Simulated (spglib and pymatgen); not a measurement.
**Pr₃GaO₆: a form to analyse**

Space group Cmc2₁ (No. 36); a = 9.301 Å, b = 11.654 Å, c = 5.645 Å, α = β = γ = 90.00°

```json
[
 {"atom": "Pr", "site": "8b", "symmetry": "1", "x": "0.1927", "y": "0.1064", "z": "0.4734"},
 {"atom": "Pr", "site": "4a", "symmetry": "m..", "x": "0.0000", "y": "0.3956", "z": "0.4302"},
 {"atom": "Ga", "site": "4a", "symmetry": "m..", "x": "0.0000", "y": "0.1917", "z": "0.0082"},
 {"atom": "O", "site": "8b", "symmetry": "1", "x": "0.3407", "y": "0.0128", "z": "0.2036"},
 {"atom": "O", "site": "8b", "symmetry": "1", "x": "0.1533", "y": "0.2600", "z": "0.1730"},
 {"atom": "O", "site": "4a", "symmetry": "m..", "x": "0.0000", "y": "0.0427", "z": "0.1364"},
 {"atom": "O", "site": "4a", "symmetry": "m..", "x": "0.0000", "y": "0.2150", "z": "0.6841"}
]
```

Problem. Compute the powder pattern for Cu Kα radiation (λ = 1.54184 Å).

Solution. Simulated powder pattern, Cu Kα, λ = 1.54184 Å (kinematic, ideal powder, no thermal factors, no anomalous dispersion; the 30 strongest lines at most, above 1 %, up to 2θ = 90°):

```csv
2θ (°),d (Å),I/Imax (%),hkl
19.91,4.459,12,(111)
21.92,4.055,6.1,(021)
29.22,3.056,100,(221)
29.52,3.026,39,(131)
29.82,2.996,16,(310)
30.69,2.914,11,(040)
31.70,2.823,20,(002)
33.87,2.646,7.2,(311)
38.72,2.325,4.4,(400)
40.51,2.227,4.1,(331)
44.08,2.054,22,(312)
44.70,2.027,19,(042)
44.94,2.017,4.5,(421)
48.89,1.863,20,(350)
50.88,1.795,4.2,(402)
52.38,1.747,4.6,(511)
53.65,1.708,4.7,(261)
54.95,1.671,13,(223)
55.12,1.666,5.5,(133)
57.29,1.608,16,(531)
57.87,1.593,4.4,(313)
58.66,1.574,8.0,(171)
59.45,1.555,13,(352)
59.64,1.550,4.3,(600)
69.66,1.350,4.8,(281)
75.99,1.252,6.2,(533)
79.03,1.212,9.1,(571)+(660)
86.52,1.125,4.7,(354)
87.23,1.118,6.1,(821)
88.95,1.100,4.7,(392)
```

Coordinates from mp-753821 of the Materials Project (computed, not measured). By spglib and pymatgen, symprec 0.01 Å.
